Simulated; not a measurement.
Be, cell Be180, brought to this temperature after a much hotter stage [in the run: it was liquid; mean temperature 1716 K (target 1680 K); density 1.59 g/cm³, volume +16 % from the start crystal's; mean pressure 0.5 GPa against a target of 0; one k-point, which a denser mesh shifts by 0.0 GPa in pressure and 0.03 eV/Å in forces].  Bonds are counted up to Be-Be 3.10 Å.

Q: What distribution of Be-Be-Be angles does PBE give?

A: mean 96°, standard deviation 35°.
```csv
angle (°),p (1/°)
1.5,0.0000
4.5,0.0000
7.5,0.0000
10.5,0.0000
13.5,0.0000
16.5,0.0000
19.5,0.0000
22.5,0.0000
25.5,0.0000
28.5,0.0000
31.5,0.0000
34.5,0.0001
37.5,0.0006
40.5,0.0020
43.5,0.0046
46.5,0.0080
49.5,0.0112
52.5,0.0137
55.5,0.0149
58.5,0.0147
61.5,0.0133
64.5,0.0113
67.5,0.0094
70.5,0.0078
73.5,0.0066
76.5,0.0060
79.5,0.0057
82.5,0.0059
85.5,0.0062
88.5,0.0068
91.5,0.0076
94.5,0.0084
97.5,0.0094
100.5,0.0102
103.5,0.0107
106.5,0.0110
109.5,0.0109
112.5,0.0106
115.5,0.0100
118.5,0.0094
121.5,0.0086
124.5,0.0079
127.5,0.0071
130.5,0.0065
133.5,0.0060
136.5,0.0055
139.5,0.0052
142.5,0.0050
145.5,0.0047
148.5,0.0045
151.5,0.0043
154.5,0.0040
157.5,0.0037
160.5,0.0033
163.5,0.0029
166.5,0.0025
169.5,0.0020
172.5,0.0015
175.5,0.0009
178.5,0.0003
```
